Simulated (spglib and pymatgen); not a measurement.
Space group R32, hexagonal axes (No. 155); a = 9.349 Å, b = 9.349 Å, c = 17.166 Å, α = 90.00°, β = 90.00°, γ = 120.00°

```json
[
 {"atom": "Sn", "site": "9e", "symmetry": ".2", "x": "0.2585", "y": "0.2585", "z": "0.5000"},
 {"atom": "As", "site": "6c", "symmetry": "3.", "x": "0.0000", "y": "0.0000", "z": "0.2991"},
 {"atom": "As", "site": "3a", "symmetry": "32", "x": "0.0000", "y": "0.0000", "z": "0.0000"},
 {"atom": "F", "site": "9e", "symmetry": ".2", "x": "0.8207", "y": "0.8207", "z": "0.5000"},
 {"atom": "F", "site": "18f", "symmetry": "1", "x": "0.1538", "y": "0.1581", "z": "0.3597"},
 {"atom": "F", "site": "18f", "symmetry": "1", "x": "0.0900", "y": "0.1790", "z": "0.0600"},
 {"atom": "F", "site": "18f", "symmetry": "1", "x": "0.1563", "y": "0.0018", "z": "0.2409"}
]
```

Task: List the spots of the zero-order Laue zone for the beam along [111].

Result: one of each Friedel pair, out to 0.55 1/Å (kinematic intensities, thin crystal, no double diffraction; above 0.5 % of the strongest):

| hkl | g (1/Å) | d (Å) | I (%) |
|---|---|---|---|
| 0 1 -1 | 0.137 | 7.323 | 15 |
| 0 2 -2 | 0.273 | 3.661 | 58 |
| 3 -2 -1 | 0.332 | 3.013 | 71 |
| 3 -1 -2 | 0.347 | 2.883 | 70 |
| 3 -3 0 | 0.371 | 2.699 | 37 |
| 3 0 -3 | 0.410 | 2.441 | 14 |
| 0 3 -3 | 0.410 | 2.441 | 7.8 |
| 3 -4 1 | 0.449 | 2.227 | 2.1 |
| 3 1 -4 | 0.503 | 1.990 | 100 |
| 0 4 -4 | 0.546 | 1.831 | 49 |
| 3 -5 2 | 0.551 | 1.815 | 17 |

The structure is the DFT-relaxed one (GGA, GGA+U or r2SCAN) of Materials Project entry mp-27405. (spglib and pymatgen; tolerance 0.01 Å.)
